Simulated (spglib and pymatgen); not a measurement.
Simulated powder pattern, Cu Kα, λ = 1.54184 Å (kinematic, ideal powder, no thermal factors, no anomalous dispersion; the 14 strongest lines at most, above 1 %, up to 2θ = 90°):

```tsv
2θ (°)	I/Imax (%)
21.87	3.0
31.13	100
38.37	8.1
44.60	30
50.21	1.9
55.39	40
64.91	18
69.39	1.0
73.74	17
77.99	2.4
82.18	6.2
```

Task: Which structure gives this pattern?
A) NbFeO4, C2/m (No. 12), a = 12.5944 Å, b = 3.8642 Å, c = 6.7118 Å, α = γ = 90.00°, β = 107.48°
B) EuNbO3, Imma (No. 74), a = 5.7099 Å, b = 8.0319 Å, c = 5.7555 Å, α = β = γ = 90.00°
C) EuNbO3, Pm-3m (No. 221), a = b = c = 4.0632 Å, α = β = γ = 90.00°
D) LaNbO4, I4₁/a, origin choice 1 (No. 88), a = b = 5.4203 Å, c = 11.6058 Å, α = β = γ = 90.00°

Result: C, EuNbO3, Pm-3m (No. 221), a = b = c = 4.0632 Å, α = β = γ = 90.00°

Other candidates: NbFeO4, DFT-relaxed, Materials Project mp-31761; EuNbO3, DFT-relaxed, Materials Project mp-1078341; LaNbO4, DFT-relaxed, Materials Project mp-5295.

Structure: Materials Project mp-755572, relaxed with DFT. (spglib and pymatgen; tolerance 0.01 Å.)
